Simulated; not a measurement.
Ta (bcc), cell Ta54, begun in the crystal structure [in the run: it stayed crystalline; mean temperature 1651 K (target 1640 K); density 15.78 g/cm³, volume +6 % from the start crystal's; mean pressure -0.6 GPa against a target of 0; one k-point, which a denser mesh shifts by 0.2 GPa in pressure and 0.07 eV/Å in forces]. 

Task: Sketch as numbers the mass-weighted velocity spectrum (vibrational or phonon density of states, unit area over THz) that PBE gives.

Result: 
| f (THz) | total |
|---|---|
| 0.2 | 0.001 |
| 0.8 | 0.002 |
| 1.4 | 0.018 |
| 2.0 | 0.18 |
| 2.5 | 0.30 |
| 3.1 | 0.33 |
| 3.7 | 0.28 |
| 4.2 | 0.53 |
| 4.8 | 0.066 |
| 5.4 | 0.013 |
| 5.9 | 0.011 |
| 6.5 | 0.008 |
| 7.1 | 0.008 |
| 7.6 | 0.003 |
Each row is the mean over a bin 0.6 THz wide; the run resolves 0.5 THz. So small a cell holds few wavevectors, so the spectrum is spikier than the bulk's.
